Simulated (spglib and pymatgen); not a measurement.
Simulated powder pattern, Cu Kα, λ = 1.54184 Å (kinematic, ideal powder, no thermal factors, no anomalous dispersion; the 14 strongest lines at most, above 1 %, up to 2θ = 90°):

| 2θ (°) | I/Imax (%) |
|---|---|
| 18.97 | 41 |
| 21.94 | 100 |
| 31.22 | 40 |
| 36.79 | 24 |
| 44.74 | 24 |
| 49.01 | 11 |
| 50.37 | 42 |
| 55.57 | 17 |
| 59.26 | 9.4 |
| 65.13 | 14 |
| 68.51 | 9.3 |
| 69.62 | 19 |
| 73.99 | 7.6 |
| 86.65 | 8.4 |

Problem. Which structure gives this pattern?
A. HfVF6, Fm-3m (No. 225), a = b = c = 8.1024 Å, α = β = γ = 90.00°
B. HfVGe, I4/mmm (No. 139), a = b = 3.6777 Å, c = 14.2938 Å, α = β = γ = 90.00°
C. Hf(VH2)2, I4₁/a, origin choice 1 (No. 88), a = b = 5.3886 Å, c = 7.8030 Å, α = β = γ = 90.00°
D. HfVSi, P4/nmm, origin choice 1 (No. 129), a = b = 3.6475 Å, c = 7.1390 Å, α = β = γ = 90.00°

Solution. A, HfVF6, Fm-3m (No. 225), a = b = c = 8.1024 Å, α = β = γ = 90.00°

Other candidates: Hf(VH2)2, DFT-relaxed, Materials Project mp-976724; HfVSi, DFT-relaxed, Materials Project mp-1018720; HfVGe, DFT-relaxed, Materials Project mp-10312.

The structure is the DFT-relaxed one (GGA, GGA+U or r2SCAN) of Materials Project entry mp-557938. (spglib and pymatgen; tolerance 0.01 Å.)
